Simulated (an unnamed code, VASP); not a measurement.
# CaO in two plane-wave programs

Aim: how closely do two programs agree when they are given the same cell, functional and k mesh?

Main program and level: unnamed code; plane waves, with VASP 6.6.1 beside it; relaxation of cell and atoms at r2SCAN.

## Step 1: The starting structure

Symmetry: Fm-3m, No. 225, cubic system. The conventional cell has a = 4.809 Å, b = 4.809 Å, c = 4.809 Å, α = 90.00°, β = 90.00°, γ = 90.00°. Ca has 6 O at 2.40 Å nearest. Nearest to O lie 6 Ca at 2.40 Å. Farther neighbours and most contacts between anions are not listed.

As a file:

```
Ca O
1.0
     0.00000    2.40433    2.40433
     2.40433    0.00000    2.40433
     2.40433    2.40433    0.00000
Ca O
1 1
Direct
  0.00000 0.00000 0.00000
  0.50000 0.50000 0.50000
```

## Step 2: VASP: relaxation of cell and atoms, r2SCAN

The relaxed volume is the usual yardstick between codes: its relative difference is about their pressure difference at one cell divided by the bulk modulus.

Lines of VASP's logs that name or quote its potential files are left out.

Input file INCAR:

```
SYSTEM = CaO
PREC = Accurate
ENCUT = 560
EDIFF = 1E-07
NELM = 100
ISMEAR = 0
SIGMA = 0.03
LREAL = .FALSE.
ALGO = Normal
METAGGA = R2SCAN
LASPH = .TRUE.
NBANDS = 14
LORBIT = 11
LWAVE = .FALSE.
LCHARG = .FALSE.
KPAR = 4
IBRION = 2
NSW = 50
ISIF = 3
EDIFFG = -0.002
```

Input file POSCAR:

```
CaO
1.0
    0.0000000000      2.4043337373      2.4043337373
    2.4043337373      0.0000000000      2.4043337373
    2.4043337373      2.4043337373      0.0000000000
Ca O
1 1
Direct
    0.0000000000      0.0000000000      0.0000000000
    0.5000000000      0.5000000000      0.5000000000
```

Input file KPOINTS:

```
Automatic mesh
0
Gamma
8 8 8
0 0 0
```

PAW data sets: Ca_sv and O (PBE family, release 64).

Run with:

```console
$ mpirun -np 4 vasp_std
```

Numbers of over 12 decimals in the logs are rounded to 6 here.

Output:

```text
[banner, memory and clock lines left out]
running    4 mpi-ranks, on    1 nodes
 distrk:  each k-point on    1 cores,    4 groups
 distr:  one band on    1 cores,    1 groups

 POSCAR found type information on POSCAR CaO
 POSCAR found :  2 types and       2 ions
|                                                                             |
|               ----> ADVICE to this user running VASP <----                  |
|                                                                             |
|     You enforced a specific xc type in the INCAR file but a different       |
|     [... a line on the potential file left out ...]
|     I HOPE YOU KNOW WHAT YOU ARE DOING!                                     |
|                                                                             |

 LDA part: xc-table for (None), standard interpolation
 POSCAR, INCAR and KPOINTS ok, starting setup
 FFT: planning ... GRIDC
 FFT: planning ... GRID_SOFT
 FFT: planning ... GRID
 WAVECAR not read
 entering main loop
       N       E                     dE             d eps       ncg     rms          rms(c)
DAV:   1     0.125247742325E+03    0.12525E+03   -0.90504E+03   812   0.126E+03
DAV:   2    -0.188812205569E+02   -0.14413E+03   -0.13525E+03  1006   0.322E+02
DAV:   3    -0.250462967494E+02   -0.61651E+01   -0.61137E+01   950   0.682E+01
DAV:   4    -0.252734669373E+02   -0.22717E+00   -0.22684E+00  1212   0.112E+01
DAV:   5    -0.252760501057E+02   -0.25832E-02   -0.25830E-02   956   0.112E+00    0.768E+00
DAV:   6    -0.193161994450E+02    0.59599E+01   -0.37586E+00  1034   0.248E+01    0.262E+00
DAV:   7    -0.194529576568E+02   -0.13676E+00   -0.56540E-01   812   0.561E+00    0.198E+00
DAV:   8    -0.194949571056E+02   -0.41999E-01   -0.23418E-01   818   0.514E+00    0.144E+00
DAV:   9    -0.194559433067E+02    0.39014E-01   -0.10876E-01   898   0.325E+00    0.124E-01
DAV:  10    -0.194555422066E+02    0.40110E-03   -0.54650E-03   882   0.710E-01    0.790E-02
DAV:  11    -0.194557465785E+02   -0.20437E-03   -0.93904E-04   866   0.263E-01    0.559E-02
DAV:  12    -0.194556636269E+02    0.82952E-04   -0.25977E-04   950   0.142E-01    0.112E-02
DAV:  13    -0.194556669803E+02   -0.33534E-05   -0.16620E-05   938   0.427E-02    0.897E-03
DAV:  14    -0.194556668839E+02    0.96383E-07   -0.47402E-07  1070   0.645E-03
   1 F= -.19455667E+02 E0= -.19455667E+02  d E =-.194557E+02
[...]
2 F= -.19455650E+02 E0= -.19455650E+02  d E =0.166488E-04
[...]
3 F= -.19455664E+02 E0= -.19455664E+02  d E =0.261997E-05
[...]
4 F= -.19455666E+02 E0= -.19455666E+02  d E =0.662144E-06
 curvature:  -0.14 expect dE=-0.486E-06 dE for cont linesearch -0.486E-06
 ZBRENT: bisectioning
 opt :   0.1429  next Energy=   -19.455667 (dE=-0.251E-06)
 bond charge predicted
       N       E                     dE             d eps       ncg     rms          rms(c)
DAV:   1    -0.194556700787E+02   -0.38480E-05   -0.80870E-05   836   0.991E-02    0.120E-02
DAV:   2    -0.194556671853E+02    0.28934E-05   -0.81694E-06   980   0.264E-02    0.438E-03
DAV:   3    -0.194556669534E+02    0.23195E-06   -0.83853E-07  1430   0.116E-02    0.160E-03
DAV:   4    -0.194556667177E+02    0.23563E-06   -0.36671E-07  1264   0.557E-03    0.606E-04
DAV:   5    -0.194556666381E+02    0.79592E-07   -0.40299E-09   436   0.732E-04
   5 F= -.19455667E+02 E0= -.19455667E+02  d E =0.245770E-06
 curvature:  -0.27 expect dE=-0.222E-06 dE for cont linesearch -0.222E-06
 trial: gam= 0.00000 g(F)=  0.838E-60 g(S)=  0.826E-06 ort =-0.399E-05 (trialstep = 0.829E+00)
 search vector abs. value=  0.826E-06
 reached required accuracy - stopping structural energy minimisation
```

From OUTCAR (step 2):

```text
ion  position               nearest neighbor table
   1  0.000  0.000  0.000-   2 2.40   2 2.40   2 2.40   2 2.40   2 2.40   2 2.40
   2  0.500  0.500  0.500-   1 2.40   1 2.40   1 2.40   1 2.40   1 2.40   1 2.40

  LATTYP: Found a face centered cubic cell.
 ALAT       =     4.8086674746

 Subroutine GETGRP returns: Found 48 space group operations
 (whereof 48 operations were pure point group operations)

The static configuration has the point symmetry O_h .

 Found     29 irreducible k-points:

   k-points           NKPTS =     29   k-points in BZ     NKDIM =     29   number of bands    NBANDS=     14

   dimension x,y,z NGX =    28 NGY =   28 NGZ =   28
   dimension x,y,z NGXF=    56 NGYF=   56 NGZF=   56

   ENCUT  =  560.0 eV  41.16 Ry    6.42 a.u.   6.56  6.56  6.56*2*pi/ulx,y,z

   NELECT =      16.0000    total number of electrons

 k-points in reciprocal lattice and weights: Automatic mesh
   0.00000000  0.00000000  0.00000000       0.002
   0.12500000  0.00000000  0.00000000       0.016
   0.25000000  0.00000000  0.00000000       0.016
   0.37500000  0.00000000  0.00000000       0.016
   0.50000000  0.00000000  0.00000000       0.008
   0.12500000  0.12500000  0.00000000       0.012
   0.25000000  0.12500000  0.00000000       0.047
   0.37500000  0.12500000  0.00000000       0.047
   0.50000000  0.12500000  0.00000000       0.047
[...]
-0.37500000  0.50000000  0.12500000       0.023
  -0.25000000  0.50000000  0.25000000       0.012

 average (electrostatic) potential at core
       1 -47.8868       2 -73.8361

 E-fermi :   2.2713

 k-point     1 :       0.0000    0.0000    0.0000
  band No.  band energies     occupation
    ...
      4     -16.9465      2.00000
      5     -14.4646      2.00000
      6       2.0075      2.00000
      7       2.0075      2.00000
      8       2.0075      2.00000
      9       7.4248      0.00000
     10       8.8578      0.00000
     11       8.8578      0.00000
     12       8.8578      0.00000
     13      10.4511      0.00000
    ...

 k-point     2 :       0.1250    0.0000    0.0000
  band No.  band energies     occupation
    ...
      4     -16.9540      2.00000
      5     -14.2169      2.00000
      6       1.4941      2.00000
      7       1.8008      2.00000
      8       1.8008      2.00000
      9       8.1047      0.00000
     10       8.8127      0.00000
     11       9.1282      0.00000
     12       9.1283      0.00000
     13      10.8232      0.00000
    ...

 k-point     3 :       0.2500    0.0000    0.0000
  band No.  band energies     occupation
    ...
      4     -16.9718      2.00000
      5     -13.7352      2.00000
      6       0.5083      2.00000
      7       1.3541      2.00000
      8       1.3541      2.00000
      9       8.8832      0.00000
     10       9.5803      0.00000
     11       9.8391      0.00000
     12       9.8391      0.00000
     13      11.7234      0.00000
    ...

  Total        0.0033776      0.0033776      0.0033776      0.0000000      0.0000000     -0.0000000
  in kB        0.1947026      0.1947026      0.1947026      0.0000000      0.0000000     -0.0000000
  external PRESSURE =       0.1947026 kB  Pullay stress =       0.0000000 kB

  energy-cutoff  :      560.00
  volume of cell :       27.79
      direct lattice vectors                 reciprocal lattice vectors
    -0.000000000  2.404198373  2.404198373    -0.207969528  0.207969528  0.207969528
     2.404198373 -0.000000000  2.404198373     0.207969528 -0.207969528  0.207969528
     2.404198373  2.404198373  0.000000000     0.207969528  0.207969528 -0.207969528

 POSITION                                       TOTAL-FORCE (eV/Angst)
 -----------------------------------------------------------------------------------
      0.00000      0.00000      0.00000         0.000000     -0.000000      0.000000
      2.40420      2.40420      2.40420        -0.000000      0.000000     -0.000000
 -----------------------------------------------------------------------------------
    total drift:                                0.000000      0.000000      0.000000

  FREE ENERGIE OF THE ION-ELECTRON SYSTEM (eV)
  ---------------------------------------------------
  free  energy   TOTEN  =       -19.4556666381 eV

  energy  without entropy=      -19.4556666381  energy(sigma->0) =      -19.45566664

 reached required accuracy - stopping structural energy minimisation

 total charge
# of ion       s       p       d       tot
------------------------------------------
    1        2.037   5.883   0.279   8.199
    2        1.551   3.481   0.000   5.031
--------------------------------------------------
tot          3.587   9.363   0.279  13.230

[... 3 further parts left out ...]
```

## Step 3: unnamed code: relaxation of cell and atoms, r2SCAN

The unnamed code runs on its default PAW (the set named soft_2) files.

The same cell, functional, mesh and smearing now go to the unnamed code, which takes its cutoff from its data sets.

Input file input.yaml:

```yaml
crystal:
  lattice:
    - [0.0, 2.4043337373, 2.4043337373]
    - [2.4043337373, 0.0, 2.4043337373]
    - [2.4043337373, 2.4043337373, 0.0]
  atoms:
    - { symbol: Ca, position: [0.0, 0.0, 0.0] }
    - { symbol: O, position: [0.5, 0.5, 0.5] }
hamiltonian:
  xc: r2scan
  pseudopotentials: { kind: paw }
kpoints:
  mp_grid: { grid: [8, 8, 8] }
scf:
  occupations: { method: gaussian, width: 0.03 }
relax:
  f_tol: 0.01
  max_steps: 60
  cell: { stress_tol: 0.05 }
output:
  forces: true
  stress: true
```

Run with:

```console
$ dft run input.yaml --threads 4 --pin off --max-ram 9216MiB --backend cpu --events-out ev --progress --plain --runs-dir out
```

Output:

```text
Engine: dft, aarch64-unknown-linux-gnu
Pseudopotentials: kind: paw
Pseudopotential: Ca, paw, valence charge 10, recommended cutoff 500 eV (meta_gga), Ca.paw
Pseudopotential: O, paw, valence charge 6, recommended cutoff 500 eV (meta_gga), O.paw
Functional definition: r2SCAN
  parameter k0 = 0.174
  parameter k1 = 0.065
  parameter a1 = 4.9479
  exchange = r2scan_x(k0 = k0, k1 = k1, a1 = a1)
  correlation = r2scan_c
Crystal: 2 atoms, lattice volume = 27.798 Å³
Basis set: ecut = 500 eV, 725 PW (Γ), exchange–correlation on 100×100×100 points (64 copies of the dense FFT grid, shifted against one another)
Bands: 12, of which v1, the nominal top of the filled ones, is band 8 counted from 1 (7 counted from 0)
Symmetry: 48 space group operations
Space group: Fm-3m (ITA 225), of the structure as read, at distance tolerance 3.0e-5 Å
k-points: 29 of 512
Non-local potential: Ca, projectors of the file, l = 0: 3, l = 1: 2, l = 2: 2
Non-local potential: O, projectors of the file, l = 0: 2, l = 1: 2, l = 2: 1
PAW form: soft (Blöchl's): semilocal exchange-correlation on the pseudo side does not see the compensation charge
PAW frozen core: Ca, regenerated for the run's functional (the file was generated under x = pbe(κ = 0.804, μ = 0.219515), c = pbe(β = 0.066725))
PAW frozen core: O, regenerated for the run's functional (the file was generated under x = pbe(κ = 0.804, μ = 0.219515), c = pbe(β = 0.066725))
PAW one-centre angular grid: Ca, 302 points (default); XC on 160 Gauss nodes
PAW one-centre angular grid: O, 302 points (default); XC on 160 Gauss nodes
Initial density: superposition of atomic densities (neutral atoms: chi_scale 0, normalization atom), corrected by the library's trained network
Initial wavefunctions: pseudopotential atomic-orbital guess
Functional: x = r2scan, c = r2scan; τ floored in thin density (d = 2e-4 eV/Å³)
SCF iter   1: F=—  HF=-2394.020650 eV  |F-HF|=—  |Δ(HF+E_count)|=         —  Δρ=1.10e-2  dr2=4.10e-2  dr2_τ=6.05e-2  ethr=1.77e-3  ⟨swp⟩=7.5  Hψ=2534  notcnv=0
preconditioner: auto → none  [insulator: Δε(μ)=4.462 eV  Ē_g=19.276 eV  σ=0.030 eV  W_gap=1.00  n_scr=8 (ndim 8)  ℏωp=26.4 eV  f_vac=0.000  D(μ)=0.00/eV (n_scr^D=0)  ε∞_Penn≈2.9]
SCF iter   2: F=—  HF=-2394.097592 eV  |F-HF|=—  |Δ(HF+E_count)|=   7.69e-2  Δρ=1.02e-2  dr2=1.71e-2  dr2_τ=3.93e-3  ethr=2.56e-4  ⟨swp⟩=2.2  Hψ=820  notcnv=0
SCF iter   3: F=—  HF=-2394.093660 eV  |F-HF|=—  |Δ(HF+E_count)|=   3.93e-3  Δρ=2.53e-3  dr2=8.80e-4  dr2_τ=8.81e-5  ethr=1.07e-4  ⟨swp⟩=2.0  Hψ=551  notcnv=0
SCF iter   4: F=—  HF=-2394.093535 eV  |F-HF|=—  |Δ(HF+E_count)|=   1.25e-4  Δρ=4.86e-4  dr2=2.05e-5  dr2_τ=7.34e-6  ethr=5.50e-6  ⟨swp⟩=3.0  Hψ=655  notcnv=0
SCF iter   5: F=—  HF=-2394.093542 eV  |F-HF|=—  |Δ(HF+E_count)|=   7.11e-6  Δρ=7.18e-5  dr2=4.29e-7  dr2_τ=1.30e-7  ethr=1.28e-7  ⟨swp⟩=2.1  Hψ=445  notcnv=0
SCF iter   6: F=-2394.093543 eV  HF=-2394.093543 eV  |F-HF|=3.84e-9  |Δ(HF+E_count)|=   4.24e-7  Δρ=8.59e-6  dr2=8.66e-9  dr2_τ=2.04e-9  ethr=6.25e-10  ⟨swp⟩=4.0  Hψ=1162  notcnv=0
SCF 1 converged in 6 iterations: F = -2394.093543 eV  dr2 = 8.66e-9
  greatest PAW one-centre occupation: 0.995 electrons in one spin orbital (limit 2), on the Ca atom at site 0 (counted from 0), in its partial waves of l = 0
relax step   1: F+E_penalty+E_count = -2394.09354285 eV  Δ(F+E_penalty+E_count) = +0.000e0 eV  max|allowed force component| = 1.292e-29 eV/Å  Δτ_max = 0.0000 Å  P = -0.991 GPa  Ω = 27.798 Å³  (6 SCF iters, dr2 threshold 1.00e-7 eV, accepted)
[...]
relax step   2: F+E_penalty+E_count = -2394.09434816 eV  Δ(F+E_penalty+E_count) = -8.053e-4 eV  max|allowed force component| = 6.262e-30 eV/Å  Δτ_max = 0.0000 Å  P = +0.224 GPa  Ω = 27.506 Å³  energy of the carried Pulay correction = +9.538e-5 eV  (5 SCF iters, dr2 threshold 2.00e-7 eV, accepted)
[...]
relax step   3: F+E_penalty+E_count = -2394.09436717 eV  Δ(F+E_penalty+E_count) = -1.901e-5 eV  max|allowed force component| = 5.226e-30 eV/Å  Δτ_max = 0.0000 Å  P = -0.003 GPa  Ω = 27.559 Å³  energy of the carried Pulay correction = +7.791e-5 eV  (4 SCF iters, dr2 threshold 1.25e-7 eV, accepted)
[...]
relax step   4: F+E_penalty+E_count = -2394.09430307 eV  Δ(F+E_penalty+E_count) = +6.410e-5 eV  max|allowed force component| = 4.963e-30 eV/Å  Δτ_max = 0.0000 Å  P = -0.002 GPa  Ω = 27.559 Å³  stress off target by 1.86e-3 GPa  SCF on the basis re-selected at this cell (its energy is not comparable with the rows above)  (5 SCF iters)
basis re-selected at this cell: Δ(F+E_penalty+E_count) = +6.410e-5 eV, ΔP = +0.001 GPa vs the last step (what re-selecting the basis moved, of the pressure what is left beyond the Pulay correction that the steps carried, after the strain that the cell walked since its last selection, with what the two solves' SCF thresholds leave and, on support functions, any second-order correction that the steps lacked; it is no m [...]
SCF converged after 5 iterations
Free energy (F): -2394.094303 eV
Harris-Foulkes:  -2394.094303 eV  (|F-HF|=3.64e-12)
Internal energy: -2394.094303 eV  (E = F + TS)
E sigma→0 (E₀):  -2394.094303 eV
Fermi energy:    9.530210 eV
--- Per-component energies (eV) ---
  E_band       = -112.897810
  E_kinetic    = 457.213745
  E_local      = -887.289602  (includes V_loc(G=0)·N_el)
  E_nonlocal   = 110.435165
  E_hartree    = 294.473001
  E_xc         = -212.388579
  E_vxc        = -302.836835  (∫ρ·V_xc dr)
  E_paw        = -1023.638056  (= ΣΔE_a)
  E_vpaw       = -98.005872  (= ΣTr[D̂ρ^β])
  E_aug_tail   = 0.001010  (compensation charges beyond the density's cutoff)
  E_vtau       = 18.638626  (kinetic-family band-sum trace: ∫τ·v_τ [+ j·A + Jᵃ·Aᵃ] dr)
  E_ewald      = -1132.648381
  E_core_change = -0.252606  (= ΣΔE_core)
  E_smearing   = -0.000000  (= −TS)
  E_closure    = -0.000000  (closes the sum)
  Σ components = -2394.094303   (vs F -2394.094303, Δ=0.00e0)
--- Forces (eV/Å), atoms counted from 1 ---
  atom   1  Ca    -0.00000000     0.00000000     0.00000000
  atom   2  O      0.00000000    -0.00000000     0.00000000
  max |Σ_I F_I| component: 6.90e-30 eV/Å
--- Stress (GPa, compression-positive) ---
       -0.001860      -0.000000      -0.000000
       -0.000000      -0.001860      -0.000000
       -0.000000      -0.000000      -0.001860
  P = ⅓ Tr σ = -0.0019 GPa (-0.019 kbar)
--- Relaxed structure (3 steps of the walk, 3 accepted, 1 SCFs on fresh bases) ---
  F+E_penalty+E_count = -2394.09430307 eV   max|allowed force component| = 4.963e-30 eV/Å   (the final SCF, on the basis selected at the relaxed cell)
  cell:  # Å, volume = 27.5593 Å³
    - [0, 2.397431, 2.397431]
    - [2.397431, 0, 2.397431]
    - [2.397431, 2.397431, 0]
  atoms:
    - { symbol: Ca, position: [0, 0, 0] }
    - { symbol: O, position: [0.5, 0.5, 0.5] }
```

It took 2.2 s on 4 threads of Arm Neoverse V1, shared host; peak memory 0.35 GiB.

## Step 4: Comparison

Known differences besides the PAW data sets themselves: VASP keeps PBE cores, the unnamed code makes them for the functional; both relaxations stop at a tolerance, which leaves soft axes loose, and VASP keeps its plane-wave basis; the cutoff is 500 eV in the unnamed code and 560 eV in VASP; the unnamed code adds a Pulay correction to the stress that steers its cell, VASP none. Total energies have different zeros and are not compared.

Compared:

```csv
quantity,unnamed code,VASP,difference
volume (Å³),27.56,27.79,-0.84 %
"edge a after relaxation, in the typed setting (Å)",3.390,3.400,-0.28 %
```

The walks stopped with 0.00 GPa left in the unnamed code and 0.02 GPa in VASP; each walk ends within a tolerance, so the volume difference is uncertain by about these residues over the bulk modulus, most in soft cells.

## Step 5: What came out

| Item | Value |
| --- | --- |
| difference in volume (relaxation of cell and atoms, r2SCAN) | -0.84 % |

The difference in volume is -0.84 % (relaxation of cell and atoms, r2SCAN), within the 1.2 % picked in this series as the mark of a large difference, as far as the stopping tolerances let one tell. How closely two codes agree says nothing of how well the functional describes the real material.

[Lines on the potential files, build, host, timing and source positions are cut from VASP's logs without a mark.]

[Logs are printed without paths, hosts, clocks, repeated set-up lines and the standing remarks that a program may print on its own settings, such as how far it seeks lower states.]

[Hosts, paths, dates, database ids (printed as entryN), source tags and the programs' standing remarks are cut or masked in the printed files.]
